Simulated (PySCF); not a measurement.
Gas-phase reaction: 3 SiO2 + 6 H → (H2SiO)3 + O3

Computed with PySCF and rigid-rotor harmonic-oscillator thermochemistry at 1 bar. † marks an energy on the PBE0/def2-TZVP geometry and frequencies; other levels use their own. CCSD(T) freezes the core. 6-31G* has spherical d functions here. Open shells (unrestricted): H (multiplicity 2); the rest are closed-shell singlets. B3LYP is the form with VWN-RPA correlation. (H2SiO)3: computed as isolated molecules; such fragments, hydroxides, amides, oligomers or adducts are transient or little studied in the gas. CCSD(T) isn't extrapolated to the basis-set limit. The harmonic model lacks anharmonicity and excited electronic states, which grow with temperature; levels with a mode under 35 cm⁻¹ are left out. Strong static correlation: O3. Soft modes under 120 cm⁻¹ make the harmonic entropy rough for (H2SiO)3. Warning, large T1 diagnostic: O3, SiO2 (CCSD(T)/def2-SVP†).

ΔH° and ΔS° at 298 K: B3LYP/6-31G* -1569 kJ, -792 J/K; CCSD(T)/def2-SVP† -1510 kJ, -793 J/K; HF/6-31G* -1289 kJ, -796 J/K; HF/def2-TZVP† -1257 kJ, -793 J/K.

Question: With the heat capacities included, give log10 K (1 bar) at 800, 1000, 1200, 1800, 2000 K from B3LYP/6-31G*, CCSD(T)/def2-SVP†, HF/6-31G*, HF/def2-TZVP†.

Answer: 
```tsv
T (K)	B3LYP/6-31G*	CCSD(T)/def2-SVP†	HF/6-31G*	HF/def2-TZVP†
800	59.8	55.9	41.1	39.4
1000	38.9	35.8	23.9	22.6
1200	25.0	22.4	12.3	11.4
1800	1.8	0.0	-6.9	-7.3
2000	-2.8	-4.4	-10.7	-11.0
```
